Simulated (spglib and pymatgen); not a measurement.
```cif
data_H40Mg12Rb16
_chemical_formula_sum 'Rb16 Mg12 H40'
_space_group_name_H-M_alt 'Cmce'
_space_group_IT_number 64
_space_group_name_Hall '-C 2ac 2'
_cell_length_a 5.99246
_cell_length_b 14.07262
_cell_length_c 13.42251
_cell_angle_alpha 90.000
_cell_angle_beta 90.000
_cell_angle_gamma 90.000
loop_
_space_group_symop_operation_xyz
  'x, y, z'
  '-x, -y, -z'
  '-x+1/2, -y, z+1/2'
  'x+1/2, y, -z+1/2'
  'x, -y, -z'
  '-x, y, z'
  '-x+1/2, y, -z+1/2'
  'x+1/2, -y, z+1/2'
  'x+1/2, y+1/2, z'
  '-x+1/2, -y+1/2, -z'
  '-x, -y+1/2, z+1/2'
  'x, y+1/2, -z+1/2'
  'x+1/2, -y+1/2, -z'
  '-x+1/2, y+1/2, z'
  '-x, y+1/2, -z+1/2'
  'x, -y+1/2, z+1/2'
loop_
_atom_site_label
_atom_site_type_symbol
_atom_site_symmetry_multiplicity
_atom_site_Wyckoff_symbol
_atom_site_fract_x
_atom_site_fract_y
_atom_site_fract_z
_atom_site_occupancy
Rb1 Rb 8 f 0.00000 0.45920 0.13920 1
Rb2 Rb 8 f 0.00000 0.25720 0.39480 1
Mg1 Mg 4 a 0.00000 0.00000 0.00000 1
Mg2 Mg 8 f 0.00000 0.12320 0.15630 1
H1 H 8 f 0.00000 0.25710 0.14750 1
H2 H 8 f 0.00000 0.47340 0.35630 1
H3 H 8 e 0.25000 0.11190 0.25000 1
H4 H 16 g 0.21380 0.09880 0.03900 1
```

**Question.** Which lines does a powder of this crystal give with neutron radiation (λ = 1.5401 Å)?

**Answer.** Simulated powder pattern, neutron, λ = 1.5401 Å (kinematic, ideal powder, no thermal factors, coherent scattering alone; the 30 strongest lines at most, above 1 %, up to 2θ = 90°):

```tsv
2θ (°)	d (Å)	I/Imax (%)	hkl
20.83	4.260	11	(112)
24.97	3.561	8.4	(131)
25.29	3.518	8.7	(040)
25.61	3.474	14	(113)
26.53	3.356	16	(004)
27.53	3.236	100	(132)
28.62	3.116	10.0	(042)
29.79	2.996	35	(200)
31.37	2.848	44	(133)
33.14	2.700	11	(221)
35.76	2.508	15	(025)
40.71	2.214	15	(153)+(062)
47.46	1.914	25	(136)
49.67	1.833	25	(172)
49.78	1.830	13	(261)
50.39	1.809	9.9	(313)
51.50	1.773	42	(332)
51.69	1.766	9.6	(065)
52.63	1.737	9.4	(226)
53.87	1.700	14	(333)
64.12	1.451	9.5	(176)
67.48	1.386	11	(372)
77.52	1.230	16	(1 11 2)
77.81	1.226	9.6	(391)+(445)
80.08	1.197	15	(376)
80.58	1.191	12	(2 10 4)
83.46	1.157	28	(2 4 10)+(531)
84.60	1.144	13	(532)
84.75	1.142	8.0	(465)
86.49	1.124	10	(533)
```

The structure is the DFT-relaxed one (GGA, GGA+U or r2SCAN) of Materials Project entry mp-24662. Worked out with spglib and pymatgen to 0.01 Å.
